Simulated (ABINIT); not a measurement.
## ABINIT run on TaN (Fm-3m, 2 atoms in the cell): self-consistent single point

Method of the run: PBE, norm-conserving pseudopotentials (PseudoDojo nc-sr-05 PBE standard) (plane waves; ABINIT 10.0.3).

Input as run:

```
# TaN, PseudoDojo nc-sr-05 PBE standard
pp_dirpath "./"
pseudos "Ta.upf, N.upf"
acell 3*1.0 Angstrom
rprim
         0.0000000000    2.1752800000    2.1752800000
         2.1752800000    0.0000000000    2.1752800000
         2.1752800000    2.1752800000   -0.0000000000
natom 2
ntypat 2
znucl 73 7
typat 1 2
xred
         0.5000000000    0.5000000000    0.5000000000
         0.0000000000    0.0000000000    0.0000000000
ecut 42
ixc 11
occopt 7
tsmear 0.2 eV
nband 14
kptopt 1
ngkpt 13 13 13
nshiftk 1
shiftk 0 0 0
nstep 80
tolvrs 1.0e-12
prtwf 0
prtden 0
prtvol 1
```

Output, abridged:

```
 Symmetries : space group Fm -3 m (#225); Bravais cF (face-center cubic)

 -outvars: echo values of preprocessed input variables --------
            acell      1.8897261329E+00  1.8897261329E+00  1.8897261329E+00 Bohr
             ecut      4.20000000E+01 Hartree
              ixc          11
         kptrlatt       13    0    0      0   13    0      0    0   13
          kptrlen      7.55739959E+01
            natom           2
            nband          14
            ngfft          36      36      36
             nkpt          84
            nstep          80
             nsym          48
           ntypat           2
           occopt           7
            rprim      0.0000000000E+00  2.1752800000E+00  2.1752800000E+00
                       2.1752800000E+00  0.0000000000E+00  2.1752800000E+00
                       2.1752800000E+00  2.1752800000E+00 -0.0000000000E+00
          spgroup         225
           tolvrs      1.00000000E-12
           tsmear      7.34986508E-03 Hartree
            typat      1  2
             xred      5.0000000000E-01  5.0000000000E-01  5.0000000000E-01
                       0.0000000000E+00  0.0000000000E+00  0.0000000000E+00
            znucl       73.00000    7.00000

== DATASET  1 ==================================================================

 Exchange-correlation functional for the present dataset will be:
  GGA: Perdew-Burke-Ernzerhof functional - ixc=11
 Citation for XC functional:
  J.P.Perdew, K.Burke, M.Ernzerhof, PRL 77, 3865 (1996)

 Real(R)+Recip(G) space primitive vectors, cartesian coordinates (Bohr,Bohr^-1):
 R(1)=  0.0000000  4.1106835  4.1106835  G(1)= -0.1216343  0.1216343  0.1216343
 R(2)=  4.1106835  0.0000000  4.1106835  G(2)=  0.1216343 -0.1216343  0.1216343
 R(3)=  4.1106835  4.1106835  0.0000000  G(3)=  0.1216343  0.1216343 -0.1216343
 Unit cell volume ucvol=  1.3892234E+02 bohr^3
 Angles (23,13,12)=  6.00000000E+01  6.00000000E+01  6.00000000E+01 degrees

 getcut: wavevector=  0.0000  0.0000  0.0000  ngfft=  36  36  36
         ecut(hartree)=     42.000   => boxcut(ratio)=   2.12268

12 -101130 3 -1 1450                          pspcod,pspxc,lmax,lloc,mmax
     nproj     2     2     2     2

12 -101130 1 -1 1058                          pspcod,pspxc,lmax,lloc,mmax
     nproj     2     2     0     0

   4.84126735E+02                                ecore*ucvol(ha*bohr**3)

 newkpt: prtvol=0 or 1, do not print more k-points.
_setup2: Arith. and geom. avg. npw (full set) are    1806.323    1806.299

--- !BeginCycle
solver: {iscf: 7, nstep: 80, nline: 4, wfoptalg: 0, }
tolerances: {tolvrs: 1.00E-12, }
...

     iter   Etot(hartree)      deltaE(h)  residm     vres2
 ETOT  1  -75.362969078748    -7.536E+01 1.988E-01 7.973E+02
 ETOT  2  -75.264586067552     9.838E-02 8.315E-02 1.429E+03
 ETOT  3  -75.537035533021    -2.724E-01 1.891E-02 6.579E+00
 ETOT  4  -75.538539382513    -1.504E-03 1.112E-02 1.368E-01
 ETOT  5  -75.538568990670    -2.961E-05 4.413E-03 4.552E-03
 ETOT  6  -75.538569527566    -5.369E-07 1.642E-03 1.054E-04
 ETOT  7  -75.538569542431    -1.486E-08 6.740E-04 5.770E-06
 ETOT  8  -75.538569543626    -1.195E-09 2.399E-04 1.408E-07
 ETOT  9  -75.538569543654    -2.758E-11 9.398E-05 5.683E-11
 ETOT 10  -75.538569543654    -8.527E-14 4.755E-05 4.216E-13

 At SCF step   10       vres2   =  4.22E-13 < tolvrs=  1.00E-12 =>converged.

 Cartesian components of stress tensor (hartree/bohr^3)
  sigma(1 1)= -5.49887045E-04  sigma(3 2)=  0.00000000E+00
  sigma(2 2)= -5.49887045E-04  sigma(3 1)=  0.00000000E+00
  sigma(3 3)= -5.49887045E-04  sigma(2 1)=  0.00000000E+00

 ----iterations are completed or convergence reached----

 reduced coordinates (array xred) for    2 atoms
       0.500000000000      0.500000000000      0.500000000000
       0.000000000000      0.000000000000      0.000000000000
 cartesian forces (eV/Angstrom) at end:
    1     -0.00000000000000    -0.00000000000000    -0.00000000000000
    2     -0.00000000000000    -0.00000000000000    -0.00000000000000
 frms,max,avg= 0.0000000E+00 0.0000000E+00   0.000E+00  0.000E+00  0.000E+00 e/A
 length scales=  1.889726132886  1.889726132886  1.889726132886 bohr
              =  1.000000000000  1.000000000000  1.000000000000 angstroms
 Fermi (or HOMO) energy (hartree) =   0.62772   Average Vxc (hartree)=  -0.51711
 Eigenvalues (hartree) for nkpt=  84  k points:
 kpt#   1, nband= 14, wtk=  0.00046, kpt=  0.0000  0.0000  0.0000 (reduced coord)
  -1.92746   -0.68534   -0.68534   -0.68534   -0.07549    0.48127    0.48127    0.48127
   0.54663    0.54663    0.54663    0.63043    0.63043    0.69207
      occupation numbers for kpt#   1
   2.00000    2.00000    2.00000    2.00000    2.00000    2.00000    2.00000    2.00000
   2.00000    2.00000    2.00000    0.60153    0.60153    0.00000
 prteigrs : prtvol=0 or 1, do not print more k-points.

--- !EnergyTerms
comment             : Components of total free energy in Hartree
kinetic             :  2.44875289942093E+01
hartree             :  7.31586025321741E+00
xc                  : -1.79736415640703E+01
Ewald energy        : -6.27102844851742E+01
psp_core            :  3.48487306242548E+00
local_psp           : -3.37864514700509E+01
non_local_psp       :  3.64398594013874E+00
internal            : -7.55381292693045E+01
'-kT*entropy'       : -4.40274349581812E-04
total_energy        : -7.55385695436540E+01
total_energy_eV     : -2.05550901208768E+03
band_energy         : -4.76724413126339E+00
...

-Cartesian components of stress tensor (GPa)         [Pressure=  1.6178E+01 GPa]
- sigma(1 1)= -1.61782327E+01  sigma(3 2)=  0.00000000E+00
- sigma(2 2)= -1.61782327E+01  sigma(3 1)=  0.00000000E+00
- sigma(3 3)= -1.61782327E+01  sigma(2 1)=  0.00000000E+00

 Calculation completed.
```

The run converged in 10 iterations.

The starting cell comes from a database of computed structures (which also holds hypothetical and non-ambient phases and stackings), without a prior relaxation at this level. Its lattice was rescaled by a random factor within 2.5 % of one. Spin polarisation is off. With a pressure of about 16 GPa the cell is away from its equilibrium volume at this level.

Cost on one core of a shared machine: roughly 80 s.
